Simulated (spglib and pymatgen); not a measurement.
Space group C2/m (No. 12); a = 13.0230 Å, b = 3.4700 Å, c = 6.1493 Å, α = γ = 90.00°, β = 117.71°

```
atom  site  symmetry       x       y       z
----  ----  --------  ------  ------  ------
Ti      2a       2/m  0.0000  0.0000  0.0000
Cr      4i         m  0.2639  0.0000  0.2782
S       4i         m  0.3649  0.0000  0.0249
S       4i         m  0.1292  0.0000  0.4474
```

Problem. Describe the stacking of atomic layers parallel to (110) and the surface mesh of an ideal cut.

Solution. Surface mesh 6.149 Å × 6.739 Å, angle 116.7°, area 37.02 Å². The stacking repeats (up to a lateral shift) every 3.323 Å. Layers (atoms within 0.1 Å grouped), per mesh:

| layer | height (Å) | atoms | gap to next (Å) |
|---|---|---|---|
| 1 | 0.00 | S | 0.34 |
| 2 | 0.34 | Cr | 0.45 |
| 3 | 0.78 | S | 0.43 |
| 4 | 1.21 | Ti | 0.43 |
| 5 | 1.64 | S | 0.45 |
| 6 | 2.09 | Cr | 0.34 |
| 7 | 2.43 | S | 0.90 |

The structure is the DFT-relaxed one (GGA, GGA+U or r2SCAN) of Materials Project entry mp-1078058. Analysis: spglib and pymatgen, 0.01 Å.
